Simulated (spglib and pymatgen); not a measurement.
Space group P-6m2 (No. 187); a = b = 3.2188 Å, c = 5.1001 Å, α = β = 90.00°, γ = 120.00°

```json
[
 {"atom": "Zr", "site": "1e", "symmetry": "-6m2", "x": "0.6667", "y": "0.3333", "z": "0.0000"},
 {"atom": "Hf", "site": "1b", "symmetry": "-6m2", "x": "0.0000", "y": "0.0000", "z": "0.5000"}
]
```

**Question.** List the strongest reflections for Fe Kα radiation (λ = 1.93735 Å).

**Answer.** Simulated powder pattern, Fe Kα, λ = 1.93735 Å (kinematic, ideal powder, no thermal factors, no anomalous dispersion; the 30 strongest lines at most, above 1 %, up to 2θ = 90°):

```csv
2θ (°),d (Å),I/Imax (%),hkl
21.90,5.100,13,(0001)
40.67,2.788,30,(1 0 -1 0)
44.65,2.550,24,(0002)
46.66,2.446,100,(1 0 -1 1)
61.97,1.882,19,(1 0 -1 2)
74.01,1.609,18,(1 1 -2 0)
78.27,1.535,3.5,(1 1 -2 1)
83.73,1.451,21,(1 0 -1 3)
88.05,1.394,4.1,(2 0 -2 0)
```

The structure is the DFT-relaxed one (GGA, GGA+U or r2SCAN) of Materials Project entry mp-983459. By spglib and pymatgen, symprec 0.01 Å.
